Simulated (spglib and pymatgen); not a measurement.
Cs₂V₅O₁₃ structure problem

This cell was written in a non-standard basis with a shifted origin.

```
Cs2V5O13
1.0
   -7.79829     0.00000    11.59248
    0.00000    -7.79829    11.59248
    3.89914     3.89914    -5.79624
Cs O V
2 13 5
Cartesian
 -4.63468   1.98809   7.95859
 -0.73554  -1.91105   7.95859
 -2.98893  -0.26530   6.53677
  0.91021   0.34234   0.74053
  1.84530  -0.59275   3.84870
 -2.53928  -1.91105  10.68583
 -2.83094   1.98809   4.88959
 -2.38129  -4.16445  12.33301
 -3.31638  -3.22935  15.44118
 -4.63468  -1.91105  13.32776
 -4.63468   0.18435  10.68583
 -5.95298  -3.22935  15.44118
  0.58276  -4.49190   9.64494
  1.51786  -3.55680   6.53677
 -0.73554  -0.10731   4.88959
  3.16361  -1.91105   3.34988
 -6.37986  -0.16587  10.88244
 -2.88950  -3.65623  10.88244
 -2.48072   0.24292   5.08620
 -6.78865  -4.06502  16.67868
```

Question: What is the symmetry of this crystal? Give space group, standard cell and sites.

Answer: Tetragonal, point group 4mm, Pearson symbol tI40; the primitive cell holds 20 atoms. Sites, in one of the equivalent choices of origin:

Space group I4mm (No. 107); a = 7.798 Å, b = 7.798 Å, c = 11.592 Å, α = 90.00°, β = 90.00°, γ = 90.00°

| atom | site | symmetry | x | y | z |
|---|---|---|---|---|---|
| Cs | 4b | 2mm. | 0.0000 | 0.5000 | 0.2482 |
| V | 8c | ..m | 0.2238 | 0.2238 | 0.0004 |
| V | 2a | 4mm | 0.0000 | 0.0000 | 0.3506 |
| O | 8d | .m. | 0.2313 | 0.5000 | 0.4834 |
| O | 8c | ..m | 0.2890 | 0.2890 | 0.1255 |
| O | 8c | ..m | 0.1691 | 0.1691 | 0.3936 |
| O | 2a | 4mm | 0.0000 | 0.0000 | 0.2113 |

Structure: Materials Project mp-616573, relaxed with DFT. By spglib and pymatgen, symprec 0.01 Å.
